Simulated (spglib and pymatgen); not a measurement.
**GdCO4 structure problem**

Input:

```yaml
crystal:
  lattice:
    - [4.93805, 0.00000, 0.00000]
    - [0.00000, 7.28337, 0.00000]
    - [0.00000, 0.00000, 8.36488]
  atoms:
    - { symbol: Gd, position: [0.00212, 0.89217, 0.33120] }
    - { symbol: Gd, position: [0.49788, 0.10783, 0.83120] }
    - { symbol: Gd, position: [0.50212, 0.60783, 0.66880] }
    - { symbol: Gd, position: [0.99788, 0.39217, 0.16880] }
    - { symbol: C, position: [0.00277, 0.94947, 0.67889] }
    - { symbol: C, position: [0.49723, 0.05053, 0.17889] }
    - { symbol: C, position: [0.50277, 0.55053, 0.32111] }
    - { symbol: C, position: [0.99723, 0.44947, 0.82111] }
    - { symbol: O, position: [0.97983, 0.69943, 0.12178] }
    - { symbol: O, position: [0.52017, 0.30057, 0.62178] }
    - { symbol: O, position: [0.47983, 0.80057, 0.87822] }
    - { symbol: O, position: [0.02017, 0.19943, 0.37822] }
    - { symbol: O, position: [0.50822, 0.94850, 0.30299] }
    - { symbol: O, position: [0.99178, 0.05150, 0.80299] }
    - { symbol: O, position: [0.00822, 0.55150, 0.69701] }
    - { symbol: O, position: [0.49178, 0.44850, 0.19701] }
    - { symbol: O, position: [0.73789, 0.59730, 0.37899] }
    - { symbol: O, position: [0.76211, 0.40270, 0.87899] }
    - { symbol: O, position: [0.23789, 0.90270, 0.62101] }
    - { symbol: O, position: [0.26211, 0.09730, 0.12101] }
    - { symbol: O, position: [0.28642, 0.59954, 0.39647] }
    - { symbol: O, position: [0.21358, 0.40046, 0.89647] }
    - { symbol: O, position: [0.78642, 0.90046, 0.60353] }
    - { symbol: O, position: [0.71358, 0.09954, 0.10353] }
```

Task: Determine the space group and list the independent atoms.

Result: Orthorhombic, point group 222, Pearson symbol oP24; the primitive cell holds 24 atoms. Sites, in one of the equivalent choices of origin:

Space group P2₁2₁2₁ (No. 19); a = 4.9380 Å, b = 7.2834 Å, c = 8.3649 Å, α = β = γ = 90.00°

| atom | site | symmetry | x | y | z |
|---|---|---|---|---|---|
| Gd | 4a | 1 | 0.0021 | 0.8922 | 0.3312 |
| C | 4a | 1 | 0.4972 | 0.0505 | 0.1789 |
| O | 4a | 1 | 0.0202 | 0.1994 | 0.3782 |
| O | 4a | 1 | 0.4918 | 0.4485 | 0.1970 |
| O | 4a | 1 | 0.2621 | 0.0973 | 0.1210 |
| O | 4a | 1 | 0.7136 | 0.0995 | 0.1035 |

The structure is the DFT-relaxed one (GGA, GGA+U or r2SCAN) of Materials Project entry mp-1191361. (spglib and pymatgen; tolerance 0.01 Å.)
